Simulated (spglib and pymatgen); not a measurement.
Space group C2/m (No. 12); a = 11.2093 Å, b = 3.3851 Å, c = 5.9437 Å, α = γ = 90.00°, β = 111.52°

```csv
atom,site,symmetry,x,y,z
Ce,4i,m,0.1430,0.0000,0.4447
Mg,4i,m,0.3710,0.0000,0.0658
```

Question: Describe the stacking of atomic layers parallel to (011) and the surface mesh of an ideal cut.

Answer: Surface mesh 6.840 Å × 11.116 Å, angle 107.1°, area 72.67 Å². The stacking repeats (up to a lateral shift) every 1.444 Å. Layers (atoms within 0.1 Å grouped), per mesh:

```json
[
 {"layer": "1", "height (Å)": "0.02", "atoms": "Mg Ce", "gap to next (Å)": "0.35"},
 {"layer": "2", "height (Å)": "0.36", "atoms": "Ce Mg", "gap to next (Å)": "1.09"}
]
```

Structure: Materials Project mp-1038816, relaxed with DFT. By spglib and pymatgen, symprec 0.01 Å.
